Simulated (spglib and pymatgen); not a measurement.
**LuHO$_{2}$: one structure**

Space group Pmn2₁ (No. 31); a = 3.359 Å, b = 4.729 Å, c = 5.306 Å, α = β = γ = 90.00°

| atom | site | symmetry | x | y | z |
|---|---|---|---|---|---|
| Lu | 2a | m.. | 0.5000 | 0.2785 | 0.4841 |
| H | 2a | m.. | 0.0000 | 0.8123 | 0.4617 |
| O | 2a | m.. | 0.0000 | 0.9848 | 0.3508 |
| O | 2a | m.. | 0.5000 | 0.4845 | 0.1261 |

### Question
Compute the powder pattern for neutron radiation (λ = 1.5401 Å).

### Answer
Simulated powder pattern, neutron, λ = 1.5401 Å (kinematic, ideal powder, no thermal factors, coherent scattering alone; the 30 strongest lines at most, above 1 %, up to 2θ = 90°):

```csv
2θ (°),d (Å),I/Imax (%),hkl
25.20,3.531,60,(011)
31.49,2.838,4.9,(101)
32.67,2.738,8.6,(110)
36.90,2.433,45,(111)
38.01,2.365,7.7,(020)
38.88,2.314,35,(012)
46.94,1.933,5.4,(120)
47.67,1.905,5.4,(112)
50.16,1.817,100,(121)
51.73,1.765,6.2,(022)
54.59,1.679,18,(200)
55.39,1.657,19,(013)
58.95,1.565,58,(103)
59.05,1.563,7.3,(122)
61.03,1.516,25,(211)
61.27,1.511,12,(031)
62.43,1.486,7.4,(113)
67.95,1.378,18,(131)
68.45,1.369,5.9,(220)
69.03,1.359,27,(212)
69.25,1.355,22,(032)
75.57,1.257,5.6,(132)
78.53,1.217,6.9,(222)
81.28,1.182,12,(040)
81.53,1.179,23,(213)
83.45,1.157,21,(024)
86.56,1.123,16,(231)
87.34,1.115,6.0,(140)
87.79,1.111,8.6,(133)
89.49,1.094,4.5,(124)
```

The structure is the DFT-relaxed one (GGA, GGA+U or r2SCAN) of Materials Project entry mp-753947. Worked out with spglib and pymatgen to 0.01 Å.
